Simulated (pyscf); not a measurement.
PySCF, gas phase, ωB97X-D3(BJ)/def2-SVP geometries.

Problem. For the elementary gas-phase step hydrogen fluoride (HF) + F–C•(Cl)–Cl → F–C(F)(Cl)–Cl + H atom (H•) (doublet surface; F–H broken, C–F formed), what barrier and reaction energy does ωB97M-D3(BJ)/def2-TZVP give, measured from the separated reactants?

Solution. ΔE‡ = 55.6 kcal/mol, ΔE = +21.2 kcal/mol. Zero-point energy shifts the barrier by -2.7 kcal/mol. It is an atom transfer, with an imaginary mode of 2003i cm⁻¹. This is the saddle that the search found; another between the same sides may lie lower. The angle at the transferred F is 175°.
